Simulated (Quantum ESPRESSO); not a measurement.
Cs₂NaYI₆, space group Fm-3m (No. 225):

```
CELL_PARAMETERS angstrom
      0.00000     6.19831     6.19831
      6.19831     0.00000     6.19831
      6.19831     6.19831     0.00000
ATOMIC_POSITIONS crystal
  Cs 0.75000 0.75000 0.75000
  Cs 0.25000 0.25000 0.25000
  Na 0.50000 0.50000 0.50000
  Y  0.00000 0.00000 0.00000
  I  0.75579 0.24421 0.24421
  I  0.24421 0.75579 0.75579
  I  0.24421 0.75579 0.24421
  I  0.75579 0.24421 0.75579
  I  0.24421 0.24421 0.75579
  I  0.75579 0.75579 0.24421
```
Geometry: a computed entry of the Materials Project; it was not checked against measured cells. It is Cs2NaYI6 in Fm-3m; whether this form has been observed was not checked. Stability against distortions was not tested. The run has no spin polarisation.

```json
[
 {"site": "Cs", "Wyckoff letter": "c", "site symmetry": "-43m"},
 {"site": "Na", "Wyckoff letter": "b", "site symmetry": "m-3m"},
 {"site": "Y", "Wyckoff letter": "a", "site symmetry": "m-3m"},
 {"site": "I", "Wyckoff letter": "e", "site symmetry": "4mm"}
]
```

Cores are frozen. I had no test against all-electron runs. Spin–orbit coupling is left out, a limit on I.

Q: Where does symmetry force the field gradient to vanish or to be axial, and what does the PAW reconstruction of the field gradient on a scalar-relativistic PBE ground state (a modified build of Quantum ESPRESSO, JTH datasets) give?

A: 
| site | by symmetry | Vzz (a.u.) | η_Q |
|---|---|---|---|
| Cs | vanishes (cubic site) | 0 | – |
| Na | vanishes (cubic site) | 0 | – |
| Y | vanishes (cubic site) | 0 | – |
| I | axial, η = 0 (an axis of order 3 or more) | 1.780 | 0.00 |
